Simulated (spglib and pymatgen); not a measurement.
An unreduced description of a crystal follows.

```
CELL_PARAMETERS angstrom
      3.06043     3.23530    -0.87048
      8.02316    -3.50448     3.35534
     -1.19942     1.86576    -9.10995
ATOMIC_POSITIONS crystal
  Nd 0.68262 0.38643 0.59268
  Nd 0.68262 0.88643 0.09268
  Nd 0.68262 0.63643 0.34268
  Nd 0.68262 0.13643 0.84268
  Pt 0.01595 0.40860 0.90384
  Pt 0.34929 0.32527 0.32051
  Pt 0.01595 0.90860 0.40384
  Pt 0.34929 0.82527 0.82051
  Sb 0.01595 0.68280 0.62964
  Sb 0.01595 0.18280 0.12964
  Sb 0.34929 0.09947 0.54631
  Sb 0.34929 0.59947 0.04631
```

**Question.** Determine the space group and list the independent atoms.

**Answer.** Hexagonal, point group 6mm, Pearson symbol hP6; the primitive cell holds 6 atoms. Sites, in one of the equivalent choices of origin:

Space group P6₃mc (No. 186); a = b = 4.5377 Å, c = 8.2049 Å, α = β = 90.00°, γ = 120.00°

```
atom  site  symmetry       x       y       z
----  ----  --------  ------  ------  ------
Nd      2a       3m.  0.0000  0.0000  0.4981
Sb      2b       3m.  0.6667  0.3333  0.2387
Pt      2b       3m.  0.3333  0.6667  0.2871
```

Structure: Materials Project mp-15839, relaxed with DFT. Analysis: spglib and pymatgen, 0.01 Å.
